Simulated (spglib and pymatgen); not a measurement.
## Ba3SrI8 in I4/mmm

Space group I4/mmm (No. 139); a = 8.277 Å, b = 8.277 Å, c = 16.543 Å, α = 90.00°, β = 90.00°, γ = 90.00°

```
atom  site  symmetry       x       y       z
----  ----  --------  ------  ------  ------
Ba      4d      -4m2  0.0000  0.5000  0.2500
Ba      2b     4/mmm  0.0000  0.0000  0.5000
Sr      2a     4/mmm  0.0000  0.0000  0.0000
I      16m       ..m  0.2454  0.2454  0.1228
```

In the conventional cell, repeated periodically, the Sr atom at (0.0000, 0.0000, 0.0000) of the first cell is replaced by Sc; no atom relaxes.

Q: What space group results, and how do the sites split?

A: Tetragonal, point group 4/mmm (order 16, from 16), Pearson symbol tP24. Sites in one of the equivalent settings:

Space group P4/mmm (No. 123); a = b = 8.2768 Å, c = 16.5427 Å, α = β = γ = 90.00°

| atom | site | symmetry | x | y | z |
|---|---|---|---|---|---|
| Ba | 4i | 2mm. | 0.0000 | 0.5000 | 0.2500 |
| Ba | 1c | 4/mmm | 0.5000 | 0.5000 | 0.0000 |
| Sc | 1a | 4/mmm | 0.0000 | 0.0000 | 0.0000 |
| I | 8r | ..m | 0.2454 | 0.2454 | 0.1228 |
| I | 8r | ..m | 0.2546 | 0.2546 | 0.3772 |
| Ba | 1b | 4/mmm | 0.0000 | 0.0000 | 0.5000 |
| Sr | 1d | 4/mmm | 0.5000 | 0.5000 | 0.5000 |

Coordinates from mp-756235 of the Materials Project (computed, not measured). By spglib and pymatgen, symprec 0.01 Å.
